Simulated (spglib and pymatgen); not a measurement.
```
TlBiF4
1.0
    3.97658     0.00000     0.00000
    0.00000     3.97658     0.00000
    0.00000     0.00000     6.61439
Tl Bi F
1 1 4
Direct
  0.00000   0.00000   0.00000
  0.50000   0.50000   0.50000
  0.50000   0.00000   0.69755
  0.50000   0.00000   0.30245
  0.00000   0.50000   0.69755
  0.00000   0.50000   0.30245
```

Problem. Compute the reciprocal basis b1, b2, b3 (a_i·b_j = 2π δ_ij).

Solution. rows in 1/Å:
```
1.5800  0.0000  0.0000
0.0000  1.5800  0.0000
0.0000  0.0000  0.9499
```

Zone volume 2.372 Å⁻³.

Problem. Reduce the Γ-centred 8×8×6 Monkhorst–Pack mesh by symmetry and time reversal: how many points are left?

Solution. 60 of 384.

Structure: Materials Project mp-1216550, relaxed with DFT. (spglib and pymatgen; tolerance 0.01 Å.)
